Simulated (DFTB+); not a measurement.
DFTB+ input (SCC-DFTB): The folder sk holds the Slater-Koster set scc that CP2K ships.

```
Geometry = xyzFormat {
3

N      0.00000000     0.00000000     0.00000000
O      0.00000000     0.00000000     1.11537500
O     -0.00000000    -0.00000000    -1.11537500
}
Hamiltonian = DFTB {
  SCC = Yes
  SCCTolerance = 1e-8
  MaxSCCIterations = 300
  Charge = 1
  SlaterKosterFiles = Type2FileNames {
    Prefix = "sk/"
    Separator = ""
    Suffix = ".spl"
    LowerCaseTypeName = Yes
  }
  MaxAngularMomentum {
    N = "p"
    O = "p"
  }
  Filling = Fermi { Temperature [K] = 0 }
}
ParserOptions { ParserVersion = 14 }
```

From the output:

```

Calculation with static geometry

********************************************************************************
 iSCC Total electronic   Diff electronic      SCC error
    5   -0.91732783E+01   -0.10732178E-06    0.42135184E-11
********************************************************************************

 Total charge:     1.00000000

 Atomic gross charges (e)
 Atom           Charge
    1       0.88768894
    2       0.05615553
    3       0.05615553

Nr. of electrons (up):     16.00000000
Atom populations (up)
 Atom       Population
    1       4.11231106
    2       5.94384447
    3       5.94384447

l-shell populations (up)
 Atom Sh.   l       Population
    1   1   0       1.15418897
    1   2   1       2.95812210
    2   1   0       1.70531992
    2   2   1       4.23852454
    3   1   0       1.70531992
    3   2   1       4.23852454

Orbital populations (up)
 Atom Sh.   l   m       Population  Label
    1   1   0   0       1.15418897  s
    1   2   1  -1       1.04136050  p_y
    1   2   1   0       0.87540109  p_z
    1   2   1   1       1.04136050  p_x
    2   1   0   0       1.70531992  s
    2   2   1  -1       1.47931975  p_y
    2   2   1   0       1.27988504  p_z
    2   2   1   1       1.47931975  p_x
    3   1   0   0       1.70531992  s
    3   2   1  -1       1.47931975  p_y
    3   2   1   0       1.27988504  p_z
    3   2   1   1       1.47931975  p_x

Fermi level:                        -0.5623049163 H          -15.3011 eV
Band energy:                       -15.9199286257 H         -433.2033 eV
TS:                                  0.0000000000 H            0.0000 eV
Band free energy (E-TS):           -15.9199286257 H         -433.2033 eV
Extrapolated E(0K):                -15.9199286257 H         -433.2033 eV
Input / Output electrons (q):     16.0000000000     16.0000000000

Energy H0:                          -9.4071737397 H         -255.9822 eV
Energy SCC:                          0.2338954446 H            6.3646 eV
Total Electronic energy:            -9.1732782950 H         -249.6176 eV
Repulsive energy:                    0.5328515168 H           14.4996 eV
Total energy:                       -8.6404267783 H         -235.1180 eV
Extrapolated to 0:                  -8.6404267783 H         -235.1180 eV
Total Mermin free energy:           -8.6404267783 H         -235.1180 eV
Force related energy:               -8.6404267783 H         -235.1180 eV

Non-constrained calculation

SCC converged

Warning: dipole moment is not defined absolutely!
Dipole moment:    0.00000000    0.00000000   -0.00000000 au
Dipole moment:    0.00000000    0.00000000   -0.00000000 Debye
```

The dipole moment of an ion depends on the origin.

The geometry given is a B3LYP-D3(BJ)/def2-TZVP minimum.
